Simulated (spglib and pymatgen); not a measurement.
Total pair distribution g(r) of the ideal crystal, all pairs weighted alike, broadened by a Gaussian of σ = 0.08 Å:

```
r (Å) | g(r)
      1.9 |  0.00
      2.0 |  0.01
      2.1 | ## 0.28
      2.2 | ################# 1.96
      2.3 | ######################### 2.90
      2.4 | ######## 0.90
      2.5 | # 0.06
      2.6 |  0.00
      2.7 |  0.00
      2.8 |  0.00
      2.9 |  0.00
      3.0 | # 0.11
      3.1 | ########### 1.28
      3.2 | ############################## 3.43
      3.3 | ######################### 2.88
      3.4 | ########## 1.15
      3.5 | ## 0.21
      3.6 | ##### 0.59
      3.7 | ############## 1.59
      3.8 | ######### 1.04
      3.9 | # 0.17
      4.0 |  0.01
      4.1 |  0.00
      4.2 |  0.00
      4.3 |  0.00
      4.4 |  0.00
      4.5 |  0.01
      4.6 | ## 0.27
      4.7 | ################ 1.85
      4.8 | ######################### 2.83
      4.9 | ################# 1.94
      5.0 | ################# 1.97
      5.1 | ################# 1.94
      5.2 | ################## 2.07
      5.3 | ###################### 2.54
      5.4 | ######################## 2.73
      5.5 | ################ 1.80
      5.6 | ##### 0.55
      5.7 | # 0.06
      5.8 | # 0.10
      5.9 | ###### 0.70
      6.0 | ########### 1.26
```

Which structure gives this pair distribution?
A. KVF3, Pm-3m (No. 221), a = b = c = 4.1294 Å, α = β = γ = 90.00°
B. Nb2VSe4, C2/m (No. 12), a = 13.8429 Å, b = 3.5523 Å, c = 6.3620 Å, α = γ = 90.00°, β = 115.95°
C. Na(VSe2)2, Pm (No. 6), a = 6.1423 Å, b = 3.5709 Å, c = 7.8050 Å, α = γ = 90.00°, β = 111.60°
D. K3VSe4, I-42m (No. 121), a = b = 7.0077 Å, c = 12.9771 Å, α = β = γ = 90.00°

D, K3VSe4, I-42m (No. 121), a = b = 7.0077 Å, c = 12.9771 Å, α = β = γ = 90.00°

Other candidates: KVF3, DFT-relaxed, Materials Project mp-557257; Nb2VSe4, DFT-relaxed, Materials Project mp-1025195; Na(VSe2)2, DFT-relaxed, Materials Project mp-1221454.

Structure: Materials Project mp-1147776, relaxed with DFT. (spglib and pymatgen; tolerance 0.01 Å.)
